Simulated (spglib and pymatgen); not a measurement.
TlPO4: a form to analyse

An unreduced description of a crystal follows.

```xyz
24
Lattice="4.6225 0.0000 14.5956 0.0000 4.5688 0.0000 -4.6714 0.0000 0.0000" Properties=species:S:1:pos:R:3 pbc="T T T"
O      0.3717     0.9072     3.5024
O     -3.6742     2.7608     1.5465
O      0.4444     2.7516     5.2966
O      2.6500     0.5825     8.9147
O      3.3414     3.0856    10.7298
O     -1.3055     2.8669     3.4320
O      0.4200     3.2009    12.5944
O      0.9000     0.4672     7.0501
O     -1.9970     0.8011     1.6169
O     -1.9158     3.4316     7.0250
O     -1.4112     1.1472     5.3217
O      2.7312     2.5208    14.3228
O      0.9728     3.1916     8.8443
O      0.8756     0.9165    14.3479
O      0.3473     0.4764    10.8002
O      3.2358     0.2364    12.6195
P      1.8061     4.1988     8.0149
P     -2.8409     1.7537     0.7171
P     -0.4861     4.0381    11.6296
P     -0.4616     1.9144     4.3318
Tl    -2.7648     4.1857     4.5213
Tl    -0.5377     4.0511     0.5276
Tl    -0.5622     1.9013     7.8254
Tl     1.8822     1.7667    11.8191
```

Problem. What is the symmetry of this crystal? Give space group, standard cell and sites.

Solution. Monoclinic, point group 2/m, Pearson symbol mP24; the primitive cell holds 24 atoms. Sites, in one of the equivalent choices of origin:

Space group P2₁/c (No. 14); a = 4.6714 Å, b = 4.5688 Å, c = 14.5957 Å, α = γ = 90.00°, β = 90.19°

```json
[
 {"atom": "Tl", "site": "4e", "symmetry": "1", "x": "0.2631", "y": "0.0147", "z": "0.1368"},
 {"atom": "P", "site": "4e", "symmetry": "1", "x": "0.2440", "y": "0.0176", "z": "0.3762"},
 {"atom": "O", "site": "4e", "symmetry": "1", "x": "0.4253", "y": "0.2261", "z": "0.4378"},
 {"atom": "O", "site": "4e", "symmetry": "1", "x": "0.0494", "y": "0.2008", "z": "0.3101"},
 {"atom": "O", "site": "4e", "symmetry": "1", "x": "0.5534", "y": "0.3497", "z": "0.1916"},
 {"atom": "O", "site": "4e", "symmetry": "1", "x": "0.0663", "y": "0.7971", "z": "0.4330"}
]
```

Coordinates from mp-734337 of the Materials Project (computed, not measured). By spglib and pymatgen, symprec 0.01 Å.
